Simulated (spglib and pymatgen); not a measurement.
Total pair distribution g(r) of the ideal crystal, all pairs weighted alike, broadened by a Gaussian of σ = 0.08 Å:

(r (Å), g(r)): (2.2, 0.00); (2.3, 0.06); (2.4, 0.94); (2.5, 4.00); (2.6, 4.90); (2.7, 1.72); (2.8, 0.47); (2.9, 0.93); (3.0, 1.73); (3.1, 1.10); (3.2, 1.02); (3.3, 2.19); (3.4, 1.36); (3.5, 0.21); (3.6, 0.01); (3.7, 0.00); (3.8, 0.00); (3.9, 0.01); (4.0, 0.16); (4.1, 0.65); (4.2, 0.65); (4.3, 0.78); (4.4, 1.75); (4.5, 2.39); (4.6, 1.32); (4.7, 0.29); (4.8, 0.86); (4.9, 1.88); (5.0, 1.94); (5.1, 2.43); (5.2, 1.93); (5.3, 0.73); (5.4, 0.15); (5.5, 0.01); (5.6, 0.15); (5.7, 0.92); (5.8, 1.46); (5.9, 0.84); (6.0, 0.70)

Pick the candidate that matches the pair distribution.
(A) CeGa2Cu3, Cmmm (No. 65), a = 5.2782 Å, b = 8.8440 Å, c = 4.1447 Å, α = β = γ = 90.00°
(B) GaCuBr4, P-42c (No. 112), a = b = 5.7848 Å, c = 10.6288 Å, α = β = γ = 90.00°
(C) LaGa3Cu, I-4m2 (No. 119), a = b = 4.2537 Å, c = 10.5202 Å, α = β = γ = 90.00°
(D) DyGa3Cu, I-4m2 (No. 119), a = b = 4.0395 Å, c = 10.6477 Å, α = β = γ = 90.00°

A, CeGa2Cu3, Cmmm (No. 65), a = 5.2782 Å, b = 8.8440 Å, c = 4.1447 Å, α = β = γ = 90.00°

Other candidates: DyGa3Cu, DFT-relaxed, Materials Project mp-1225592; GaCuBr4, DFT-relaxed, Materials Project mp-1212660; LaGa3Cu, DFT-relaxed, Materials Project mp-1222853.

Structure: Materials Project mp-1226676, relaxed with DFT. By spglib and pymatgen, symprec 0.01 Å.
